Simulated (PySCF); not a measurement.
Gas-phase reaction: 2 GeH₃Cl + GeH₂ ⇌ Cl₂ + Ge₃H₈

Method: PySCF energies plus ideal-gas RRHO corrections (1 bar). † marks an energy on the PBE0/def2-TZVP geometry and frequencies; other levels use their own. MP2 freezes the core. 6-31G* has spherical d functions here. All species are closed-shell singlets. B3LYP is the form with VWN-RPA correlation. Ge: all electrons, no relativistic terms. GeH₂: computed as isolated molecules; such fragments, hydroxides, amides, oligomers or adducts are transient or little studied in the gas. MP2 isn't extrapolated to the basis-set limit.

```csv
level,"ΔH°(298 K), kJ"
B3LYP/6-31G*,115
MP2/def2-SVP†,?
PBE/def2-SVP,78
PBE/def2-TZVP†,?
PBE0/def2-QZVP†,73
r2SCAN/def2-TZVP†,?
```

Task: Fill in the missing entries.

Result: 
- MP2/def2-SVP†, ΔH°(298 K), kJ: 105
- PBE/def2-TZVP†, ΔH°(298 K), kJ: 65
- r2SCAN/def2-TZVP†, ΔH°(298 K), kJ: 71
